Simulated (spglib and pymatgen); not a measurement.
## KNaNdTaO$_{5}$ structure problem

An unreduced description of a crystal follows.

```
CELL_PARAMETERS angstrom
      0.00000     0.00000     8.33772
      5.79221     0.00000     0.00000
      5.79221     5.79221     8.33772
ATOMIC_POSITIONS crystal
  K  0.08233 0.97059 0.03705
  K  0.58233 0.97059 0.53705
  Na 0.34161 0.47059 0.53705
  Na 0.32305 0.47059 0.03705
  Nd 0.58233 0.97059 0.03705
  Nd 0.08233 0.97059 0.53705
  O  0.14084 0.47059 0.30706
  O  0.52382 0.47059 0.26704
  O  0.14084 0.93057 0.30706
  O  0.61677 0.47059 0.53705
  O  0.04789 0.47059 0.03705
  O  0.98380 0.47059 0.80706
  O  0.68086 0.47059 0.76704
  O  0.52382 0.01061 0.26704
  O  0.68086 0.01061 0.76704
  O  0.98380 0.93057 0.80706
  Ta 0.82499 0.47059 0.03705
  Ta 0.83967 0.47059 0.53705
```

Problem. Reduce this cell to its standard setting and name the space group.

Solution. Tetragonal, point group 4/mmm, Pearson symbol tP18; the primitive cell holds 18 atoms. Sites, in one of the equivalent choices of origin:

Space group P4/nmm, origin choice 1 (No. 129); a = b = 5.7922 Å, c = 8.3377 Å, α = β = γ = 90.00°

```csv
atom,site,symmetry,x,y,z
K,2a,-4m2,0.0000,0.0000,0.0000
Na,2c,4mm,0.0000,0.5000,0.2407
Nd,2b,-4m2,0.5000,0.5000,0.5000
Ta,2c,4mm,0.5000,0.0000,0.2573
O,2c,4mm,0.5000,0.0000,0.0344
O,8j,..m,0.2700,0.2300,0.3285
```

Coordinates from mp-861607 of the Materials Project (computed, not measured). Worked out with spglib and pymatgen to 0.01 Å.
